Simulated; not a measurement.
# A self-consistent single point of MgSnP2 (I-42d, 8 atoms in the cell) with the unnamed code

Level of theory: PBE0, default PAW files made with PBE (plane waves; the unnamed code).

Input:

Input for the unnamed code:
```yaml
crystal:
  lattice:
    - [-2.95673600, 2.95673600, 5.75638600]
    - [2.95673600, -2.95673600, 5.75638600]
    - [2.95673600, 2.95673600, -5.75638600]
  atoms:
    - { symbol: Mg, position: [0.25000000, 0.75000000, 0.50000000] }
    - { symbol: Mg, position: [0.50000000, 0.50000000, 0.00000000] }
    - { symbol: Sn, position: [0.75000000, 0.25000000, 0.50000000] }
    - { symbol: Sn, position: [0.00000000, 0.00000000, 0.00000000] }
    - { symbol: P, position: [0.12056000, 0.12500000, 0.49556000] }
    - { symbol: P, position: [0.87500000, 0.37056000, 0.99556000] }
    - { symbol: P, position: [0.62944000, 0.62500000, 0.50444000] }
    - { symbol: P, position: [0.37500000, 0.87944000, 0.00444000] }
basis:
  ecutwfc: 420.0
kpoints:
  mp_grid:
    grid: [3, 3, 3]
hamiltonian:
  xc: pbe0
  pseudopotentials:
    kind: paw
scf:
  occupations:
    method: fixed
output:
  forces: true
  eigenvalues: true
  stress: true
```

Output, abridged:

```
WARN output.stress: scf.convergence.dr2_threshold = 1e-7 eV (the SCF's general default) is looser than the 8e-10 eV advised for a printed stress (1e-10 eV for …
WARN output.stress: scf.exx.energy_threshold = 1e-6 eV is looser than the 8e-8 eV advised for a stress under a hybrid functional (1e-8 eV for each atom of the …
WARN dft: RAYON_NUM_THREADS=1 ignored (pool sized by the plan → 1); use --threads N
Pseudopotentials: kind: paw
Pseudopotential: Mg, paw, valence charge 10
Pseudopotential: Sn, paw, valence charge 14
Pseudopotential: P, paw, valence charge 5
davidson cushion auto → on  (no smearing: the cushion is to keep the highest requested band from converging to the state above it …
Crystal: 8 atoms, lattice volume = 201.296 Å³
Basis set: ecut = 420 eV, 3923 PW (Γ), exchange–correlation on 96×96×96 points (8 copies of the dense FFT grid, shifted against one another)
Bands: 42, of which v1, the nominal top of the filled ones, is band 34 counted from 1 (33 counted from 0)
Symmetry: 8 space group operations
Space group: I-42d (ITA 122), of the structure as read, at distance tolerance 5.9e-5 Å
k-points: 6 of 27 (time reversal used)
PAW frozen core: Mg, regenerated for the run's functional, and the local potential with it
PAW frozen core: Sn, regenerated for the run's functional, and the local potential with it
PAW frozen core: P, regenerated for the run's functional, and the local potential with it
Initial density: superposition of atomic densities (neutral atoms: chi_scale 0, normalization atom), corrected by the library's trained network
Initial wavefunctions: pseudopotential atomic-orbital guess
Eigensolver: davidson
Functional: x = pbe(κ = 0.804, μ = 0.2195149727645171), c = pbe(β = 0.06672455060314922), warm-up for x = 0.75 pbe(κ = 0.804, μ = 0.2195149727645171) + 0.25 exact, c = pbe(β = 0.06672455060314922)
   [... inner SCF lines left out ...]
SCF 1 stopped early in 3 iterations: F = -18921.360014 eV  dr2 = 8.87e-5
Functional: x = 0.75 pbe(κ = 0.804, μ = 0.2195149727645171) + 0.25 exact, c = pbe(β = 0.06672455060314922)
Exchange kernel: α = 0.2500, full range, Wigner–Seitz truncation, v(0) = 10685.7748 eV·Å³, q-mesh 3×3×3, nearest image of the exchange supercell L = 17.74 Å, …
SCF 2 stopped early in 6 iterations: F = -18931.993922 eV  dr2 = 9.42e-6
hybrid outer 1: dexx = +3.211e-2 eV, tail = 1.32e-4 eV
Exchange kernel: α = 0.2500, full range, Wigner–Seitz truncation, v(0) = 10685.7748 eV·Å³, q-mesh 3×3×3, nearest image of the exchange supercell L = 17.74 Å, …
SCF 3 converged in 5 iterations: F = -18931.993844 eV  dr2 = 1.66e-9
hybrid outer 2: dexx = +3.561e-6 eV, tail = 5.78e-8 eV, Δε = 3.22e-3 eV (about 1.11e-4 eV left of the loop's levels), ΔF = 1.41e-3 eV/Å (tail 6.28e-4)
hybrid SCF converged: 2 outer / 11 inner (+3 warm-up), last move |dexx| = 3.56e-6 eV, tail = 5.78e-8 eV
Stability not checked (fock_operator)
Free energy (F): -18931.993844 eV
Frozen-core exchange: fock
Harris-Foulkes:  -18931.993844 eV  (|F-HF|=1.56e-10)
Internal energy: -18931.993844 eV  (E = F + TS)
E sigma→0 (E₀):  -18931.993844 eV
Fermi energy:    4.740507 eV
--- Per-component energies (eV) ---
  E_band       = -1156.034370
  E_kinetic    = 802.544329
  E_local      = -6175.978442  (includes V_loc(G=0)·N_el)
  E_nonlocal   = 259.900183
  E_hartree    = 2723.148127
  E_xc         = -817.857668
  E_vxc        = -391.854937  (∫ρ·V_xc dr)
  E_exx        = -235.753130  (= α·E_x^exact, valence–valence)
  E_paw        = -11166.106406  (= ΣΔE_a)
  E_vpaw       = -625.435210  (= ΣTr[D̂ρ^β])
  E_aug_tail   = 0.000010  (compensation charges beyond the density's cutoff)
  E_ewald      = -4322.081333
  E_core_change = 0.190486  (= ΣΔE_core)
  E_smearing   = -0.000000  (= −TS)
  E_closure    = -0.000001  (closes the sum)
  Σ components = -18931.993844   (vs F -18931.993844, Δ=-3.64e-12)
--- Forces (eV/Å), atoms counted from 1 ---
  atom   1  Mg    -0.00000000    -0.00000000    -0.00000000
  atom   2  Mg    -0.00000000     0.00000000    -0.00000000
  atom   3  Sn     0.00000000     0.00000000     0.00000000
  atom   4  Sn     0.00000000    -0.00000000     0.00000000
  atom   5  P      0.00000000    -0.06549632     0.00000000
  atom   6  P     -0.06549632     0.00000000     0.00000000
  atom   7  P      0.00000000     0.06549632     0.00000000
  atom   8  P      0.06549632    -0.00000000     0.00000000
  max |Σ_I F_I| component: 1.39e-17 eV/Å
--- Stress (GPa, compression-positive) ---
       -0.786750      -0.000000       0.000000
        0.000000      -0.786750      -0.000000
        0.000000       0.000000      -0.787140
  P = ⅓ Tr σ = -0.7869 GPa (-7.869 kbar)
  The stress holds the Pulay correction. Without it, at fixed plane waves, as pw.x and ABINIT print it: P = -0.8184 GPa
--- Band table (eV; the first three rows and the last of 6) ---
  k-point 0: bands = ["-75.1824", "-75.1823", "-40.0862", "-40.0852", "-40.0700", "-40.0700", "-40.0694", "-40.0694", "-18.5181", "-18.5168", "-18.5168", "-18.5013", "-18.4892", "-18.4892", "-18.4457", "-18.4383", "-18.4374", "-18.4295", "-7.9404", [...]
  k-point 1: bands = ["-75.1823", "-75.1823", "-40.0860", "-40.0855", "-40.0698", "-40.0698", "-40.0696", "-40.0696", "-18.5180", "-18.5161", "-18.5093", "-18.5016", "-18.4951", "-18.4941", "-18.4426", "-18.4391", "-18.4351", "-18.4312", "-7.3326", [...]
  k-point 2: bands = ["-75.1823", "-75.1823", "-40.0860", "-40.0854", "-40.0700", "-40.0698", "-40.0696", "-40.0695", "-18.5192", "-18.5166", "-18.5130", "-18.5016", "-18.4950", "-18.4873", "-18.4445", "-18.4400", "-18.4349", "-18.4301", "-7.5428", [...]
  k-point 5: bands = ["-75.1823", "-75.1823", "-40.0858", "-40.0856", "-40.0700", "-40.0698", "-40.0696", "-40.0695", "-18.5207", "-18.5174", "-18.5096", "-18.5072", "-18.4919", "-18.4857", "-18.4442", "-18.4426", "-18.4321", "-18.4307", "-7.0779", [...]
```

The run converged, with 14 iterations in all over 3 SCF loops.

The starting cell comes from a database of computed structures (which also holds hypothetical and non-ambient phases and stackings), without a prior relaxation at this level. Its lattice was rescaled by a random factor within 2.5 % of one. The unnamed code's pressure includes its estimate of the finite-basis (Pulay) stress.

Cost on one core of a shared machine: roughly 3 min.
